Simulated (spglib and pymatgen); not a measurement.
RbTaGeS₅: triclinic, a = 7.0402 Å, b = 7.2096 Å, c = 9.1407 Å, α = 69.49°, β = 78.56°, γ = 74.82°.

Compute d for (2 -1 1) and (-1 0 3) and their interplanar angle.

d(2 -1 1) = 2.613 Å, d(-1 0 3) = 2.509 Å, angle between normals 90.2°; both lie in the zone [-3 -7 -1].

Give the spacings of the planes (1 1 -1) and (230) and the angle between them.

d(1 1 -1) = 3.932 Å, d(230) = 2.050 Å, angle between normals 27.3°; both lie in the zone [3 -2 1].

Give the spacings of the planes (-2 1 2) and (001) and the angle between them.

d(-2 1 2) = 2.364 Å, d(001) = 8.502 Å, angle between normals 58.3°; both lie in the zone [120].

The structure is the DFT-relaxed one (GGA, GGA+U or r2SCAN) of Materials Project entry mp-863022. By spglib and pymatgen, symprec 0.01 Å.
